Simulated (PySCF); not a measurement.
Gas-phase reaction: SnF4 + 2 Cl = SnCl2 + 2 F2

Energies from PySCF, thermal terms from the rigid-rotor harmonic-oscillator model, ideal gas at 1 bar. † marks an energy on the PBE0/def2-TZVP geometry and frequencies; other levels use their own. Open shells (unrestricted): Cl (multiplicity 2, electronic degeneracy 6); the rest are closed-shell singlets. Spin-orbit splitting is ignored; it lowers the true energy and changes the entropy of Cl. Sn: scalar-relativistic def2 core potential, no spin-orbit coupling. The harmonic model lacks anharmonicity and excited electronic states, which grow with temperature; levels with a mode under 35 cm⁻¹ are left out. Soft modes under 120 cm⁻¹ make the harmonic entropy rough for SnCl2.

| level | ΔE electronic, kJ | ΔH°(298 K), kJ | ΔS°(298 K), J/K | ΔG°(1000 K), kJ |
|---|---|---|---|---|
| PBE/def2-SVP | 468 | 464 | 46 | 426 |
| PBE/def2-TZVP† | 523 | 519 | 49 | 479 |
| PBE0/def2-TZVP | 589 | 586 | 49 | 545 |
| ωB97M-V/def2-TZVP† | 604 | 600 | 49 | 560 |
| ωB97X-V/def2-TZVP† | 622 | 618 | 49 | 577 |
ΔH° is lowest at PBE/def2-SVP and highest at ωB97X-V/def2-TZVP†. No reference value is set beside these.
